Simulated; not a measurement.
Planning a run of the program on Bi2Te2Pb2S3 (P-3m1). The input:

```yaml
crystal:
  lattice:
    - [4.25788, 0.0, 0.0]
    - [-2.12894, 3.6874322463, 0.0]
    - [0.0, 0.0, 16.9431]
  atoms:
    - { symbol: Bi, position: [0.0, 0.0, 0.19477] }
    - { symbol: Bi, position: [0.0, 0.0, 0.80523] }
    - { symbol: Te, position: [0.3333333333, 0.6666666667, 0.9106] }
    - { symbol: Te, position: [0.6666666667, 0.3333333333, 0.0894] }
    - { symbol: Pb, position: [0.3333333333, 0.6666666667, 0.60123] }
    - { symbol: Pb, position: [0.6666666667, 0.3333333333, 0.39877] }
    - { symbol: S, position: [0.3333333333, 0.6666666667, 0.29817] }
    - { symbol: S, position: [0.6666666667, 0.3333333333, 0.70183] }
    - { symbol: S, position: [0.0, 0.0, 0.5] }
kpoints:
  mp_grid: { grid: [6, 6, 1] }
hamiltonian:
  xc: pbe
scf:
  occupations: { method: fixed }
gw:
  n_empty_bands: 604
  ecut_chi: 100
  qp_bands: [v3, c3]
  qp_kpoints: band_edges
  screening: { model: contour_deformation }
basis:
  ecutwfc: 700
```

```sh
dft run input.yaml --threads 3 --pin off --max-ram 64512MiB --backend cuda --events-out ev --progress --plain --runs-dir out --devices 1 --max-vram 24GiB  # rebuilt from the run's record
```

Estimate wall time and host memory on 1 × NVIDIA H100 80GB HBM3 (shared by 3 runs) with 3 threads of AMD EPYC 7R13 (Zen 3), shared host.

It took 24 s; on shared hardware allow 12 s to 48 s. Peak host memory was 2.8 GiB. The sizes that set the cost: 11131 plane waves a state, 7 irreducible k points, 658 bands summed, 615 plane waves in the screening and 8 SCF cycles.

The screening grows as filled bands × empty bands × pairs of k points, times the square of the screening basis for the matrix.

[Paths, hosts, dates, memory and timing lines, banners, echoed tables and standing remarks are left out of the program output.]

[Logs are printed without paths, hosts, clocks, repeated set-up lines and the standing remarks that a program may print on its own settings, such as how far it seeks lower states.]

[Runs of the session that timed out or met a known fault of the program may be left out.]

[Cells called generated may have been cut or substituted from an entry of the Crystallography Open Database or the Materials Project.]

[Hosts, paths, dates, database ids (printed as entryN), source tags and the programs' standing remarks are cut or masked in the printed files.]
